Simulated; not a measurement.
A self-consistent single point of a (101) slab of WC (cut from a parent of space group no. 187; 8 atoms in the cell) with the unnamed code.

Method of the run: PBE, PAW files (plane waves; the unnamed code).

```yaml
crystal:
  lattice:
    - [2.91659, 0.00000, 0.00000]
    - [-1.45829, 3.80030, 0.00000]
    - [0.00000, 0.00000, 15.97610]
  atoms:
    - { symbol: W, position: [0.23143, 0.12863, 0.31334] }
    - { symbol: W, position: [0.51389, 0.69344, 0.43098] }
    - { symbol: W, position: [0.78897, 0.24771, 0.55094] }
    - { symbol: W, position: [0.08484, 0.79922, 0.66705] }
    - { symbol: C, position: [0.93704, 0.55234, 0.33397] }
    - { symbol: C, position: [0.22307, 0.11624, 0.44978] }
    - { symbol: C, position: [0.50588, 0.67524, 0.56612] }
    - { symbol: C, position: [0.79661, 0.23520, 0.68782] }
```

Reference input (self-consistent single point, DFT, PBE, plane waves, PAW files): basis.ecutwfc = 420 eV; kpoints.mp_grid.grid = 10 7 1; hamiltonian.xc = pbe; hamiltonian.pseudopotentials = {kind: paw} (the program's default PAW files); scf.occupations.method = fermi_dirac; scf.occupations.width = 0.136 eV. This run's input differs from it in these lines:

Input for the unnamed code:
```diff
@@ -15,3 +15,3 @@
 basis:
-  ecutwfc: 420.0
+  ecutwfc: 545.0
 kpoints:
```

The program printed (abridged):

```
SCF iter   1: F=—  HF=-42551.828341 eV  |F-HF|=—  |Δ(HF+E_count)|=         —  Δρ=1.08e-1  dr2=4.88e1  ethr=3.10e-3  ⟨swp⟩=7.6  Hψ=8102  notcnv=0
all-band conjugate gradients solve this SCF's bands
preconditioner: auto → LDOS
SCF iter   2: F=—  HF=-42556.409036 eV  |F-HF|=—  |Δ(HF+E_count)|=    4.58e0  Δρ=1.51e-1  dr2=6.81e1  ethr=3.10e-3  ⟨swp⟩=8.3  Hψ=5896  notcnv=0  defer=14
   [... lines left out ...]
SCF iter   8: F=—  HF=-42543.192200 eV  |F-HF|=—  |Δ(HF+E_count)|=   1.82e-5  Δρ=1.17e-4  dr2=1.09e-4  ethr=4.62e-7  ⟨swp⟩=2.0  Hψ=2276  notcnv=0
SCF iter   9: F=—  HF=-42543.192194 eV  |F-HF|=—  |Δ(HF+E_count)|=   6.03e-6  Δρ=6.99e-5  dr2=2.56e-5  ethr=1.52e-7  ⟨swp⟩=2.1  Hψ=1950  notcnv=0
SCF iter  10: F=—  HF=-42543.192174 eV  |F-HF|=—  |Δ(HF+E_count)|=   1.99e-5  Δρ=1.43e-5  dr2=6.81e-7  ethr=3.56e-8  ⟨swp⟩=2.0  Hψ=2136  notcnv=0
SCF iter  11: F=-42543.192174 eV  HF=-42543.192174 eV  |F-HF|=3.61e-8  |Δ(HF+E_count)|=   2.81e-8  Δρ=4.11e-6  dr2=6.18e-8  ethr=1.39e-10  ⟨swp⟩=15.1  Hψ=9939  notcnv=0
SCF 1 converged in 11 iterations: F = -42543.192174 eV  dr2 = 6.18e-8
Free energy (F): -42543.192174 eV
Internal energy: -42542.982189 eV  (E = F + TS)
E sigma→0 (E₀):  -42543.087181 eV
Entropy (-TS):   -0.209984 eV (-26.248 meV/atom)
Fermi energy:    7.428534 eV
--- Forces (eV/Å), atoms counted from 1 ---
  atom   1  W     -0.13384769     0.29507089     1.57053492
  atom   2  W     -0.17939291    -0.59077281    -0.58322886
  atom   3  W      0.34317126    -0.24227782     0.04104641
  atom   4  W     -0.41545942     1.26182171    -0.06715089
  atom   5  C      0.25942574     0.10328589    -0.54200798
  atom   6  C      0.05192805     0.01955637    -0.60817692
  atom   7  C      0.07736390     0.30905848     0.79329728
  atom   8  C     -0.00318901    -1.15571310    -0.60447097
--- Stress (GPa, compression-positive) ---
       -3.566006       0.170853      -0.805405
        0.170853     -11.024365      -0.442459
       -0.805405      -0.442459      -2.932050
  P = ⅓ Tr σ = -5.8408 GPa (-58.408 kbar)
  The stress holds the Pulay correction. Without it, at fixed plane waves, as pw.x and ABINIT print it: P = -5.8484 GPa
```

The run converged in 11 iterations. Against the reference run the free energy falls by 1.4 meV/atom and the largest force hardly changes (1.602 to 1.604 eV/Å).

The starting cell comes from a database of computed structures (which also holds hypothetical and non-ambient phases and stackings), without a prior relaxation at this level. The slab is cut from that crystal, and its faces are unrelaxed. Its atoms were displaced at random. Spin-orbit coupling is off. Spin polarisation is off. Forces in this geometry exceed 1 eV/Å.

Cost on one core of a shared machine: roughly 50 s.
